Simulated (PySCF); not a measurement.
Gas-phase reaction: 4 CH2F = CH3CF3 + HF + C2H4

Computed with PySCF and rigid-rotor harmonic-oscillator thermochemistry at 1 bar. † marks an energy on the PBE0/def2-TZVP geometry and frequencies; other levels use their own. CCSD(T) freezes the core. 6-31G* has spherical d functions here. Open shells (unrestricted): CH2F (multiplicity 2); the rest are closed-shell singlets. B3LYP is the form with VWN-RPA correlation. CH2F: computed as isolated molecules; such fragments, hydroxides, amides, oligomers or adducts are transient or little studied in the gas. CCSD(T) isn't extrapolated to the basis-set limit; its ΔH°(298 K) is -836.4 kJ in def2-SVP and -838.2 kJ in def2-TZVPP. The harmonic model lacks anharmonicity and excited electronic states, which grow with temperature; levels with a mode under 35 cm⁻¹ are left out. Internal rotation in CH3CF3 is treated as a harmonic vibration of one conformer, which makes the entropy rough.

```tsv
level	ΔE electronic, kJ	ΔH°(298 K), kJ	ΔS°(298 K), J/K	ΔG°(1400 K), kJ
B3LYP/6-31G*	-804	-776	-262	-410
CCSD(T)/def2-TZVPP†	-868	-838	-265	-467
HF/def2-TZVP†	-636	-606	-265	-235
M06-2X/def2-TZVP†	-861	-831	-265	-460
PBE0/def2-SVP†	-835	-805	-265	-434
r2SCAN/def2-TZVP†	-795	-765	-265	-394
LDA/def2-TZVP†	-946	-916	-265	-545
ωB97X-V/def2-TZVP†	-848	-819	-265	-447
```
ΔH° is lowest at LDA/def2-TZVP† and highest at HF/def2-TZVP†. No reference value is set beside these.
